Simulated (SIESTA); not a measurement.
# Converging the k-point mesh: NaI (I4mm, 2 atoms in the cell)

```
CELL_PARAMETERS angstrom
      0.00000     3.24471     3.24471
      3.24471     0.00000     3.24471
      3.24471     3.24471     0.00000
ATOMIC_POSITIONS crystal
  Na 0.00771 0.00771 0.99229
  I  0.50000 0.50000 0.50000
```

Method of the run: LDA PW92, numerical atomic orbitals TZP, PseudoDojo LDA standard norm-conserving potentials (rewritten from UPF to PSML) run with SIESTA.

Base settings: XC.functional = LDA; XC.authors = PW92; potentials = PseudoDojo LDA standard; PAO.BasisSize = TZP; PAO.EnergyShift = 0.005 Ry; MeshCutoff = 400 Ry; kgrid.MonkhorstPack = 7 7 7; OccupationFunction = FD; ElectronicTemperature = 116.05 K; MaxSCFIterations = 150.

The second cell is the first with its lattice scaled by 0.98.

Only quantities that move along the ladder and can be compared are tabulated.

The starting cell has typed, rounded lattice constants, without a prior relaxation at this level. Its lattice was rescaled by up to half a per cent. One atom was moved a little off its site on purpose. Spin-orbit coupling is off. Values carry the incompleteness of an atom-centred basis.

```csv
kgrid.MonkhorstPack,free energy less the last step's (meV/atom),energy of the compressed cell less the first (meV/atom),pressure (GPa),largest difference of a force vector from the last step's (eV/Å),gap on the mesh (eV)
2 2 2,225.64,17.36,0.72,0.009,3.257
3 3 3,21.54,-10.91,-1.34,0.003,3.390
4 4 4,2.53,-14.60,-1.61,0.001,3.411
5 5 5,0.27,-15.09,-1.63,0.000,3.416
6 6 6,0.06,-15.22,-1.64,0.000,3.416
7 7 7,0.02,-15.24,-1.64,0.000,3.416
8 8 8,0.00,-15.24,-1.64,0.000,3.416
9 9 9,0.00,-15.24,-1.64,0.000,3.416
10 10 10,0.00,-15.24,-1.64,0.000,3.416
11 11 11,0.00,-15.24,-1.64,0.000,3.416
13 13 13,0.00,-15.24,-1.64,0.000,3.416
14 14 14,0.00,-15.24,-1.64,0.000,3.416
16 16 16,0.00,-15.24,-1.64,0.000,3.416
17 17 17,0.00,-15.24,-1.64,0.000,3.416
19 19 19,0.00,-15.24,-1.64,0.000,3.416
```

Coarsest kgrid.MonkhorstPack that holds the pressure within 0.1 GPa of the last step, with all finer ones: 4 4 4; the step before is off by 0.31 GPa.

Coarsest kgrid.MonkhorstPack that holds the energy of the compressed cell less the first within 0.2 meV/atom of the last step, with all finer ones: 5 5 5; the step before is off by 0.64 meV/atom.

Coarsest kgrid.MonkhorstPack that holds the free energy within 1 meV/atom of the last step, with all finer ones: 5 5 5; the step before is off by 2.5 meV/atom.

The energy difference between the two cells stays within 1 meV/atom of the last step's from 4 4 4 on, the total only from 5 5 5 on: much of the error is common to both cells and cancels.
